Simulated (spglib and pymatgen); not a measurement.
Space group P-62m (No. 189); a = 7.581 Å, b = 7.581 Å, c = 4.055 Å, α = 90.00°, β = 90.00°, γ = 120.00°

```
atom  site  symmetry       x       y       z
----  ----  --------  ------  ------  ------
Nd      3g       m2m  0.4103  0.4103  0.5000
In      3f       m2m  0.0000  0.2499  0.0000
Rh      1b      -62m  0.0000  0.0000  0.5000
Rh      2c      -6..  0.3333  0.6667  0.0000
```

**Question.** Expand the sites to the full conventional cell.

**Answer.** 9 atoms, in fractional coordinates:

```
atom       x       y       z
----  ------  ------  ------
Nd    0.0000  0.5897  0.5000
Nd    0.4103  0.4103  0.5000
Nd    0.5897  0.0000  0.5000
In    0.0000  0.2499  0.0000
In    0.2499  0.0000  0.0000
In    0.7501  0.7501  0.0000
Rh    0.0000  0.0000  0.5000
Rh    0.3333  0.6667  0.0000
Rh    0.6667  0.3333  0.0000
```

Structure: Materials Project mp-31330, relaxed with DFT. Analysis: spglib and pymatgen, 0.01 Å.
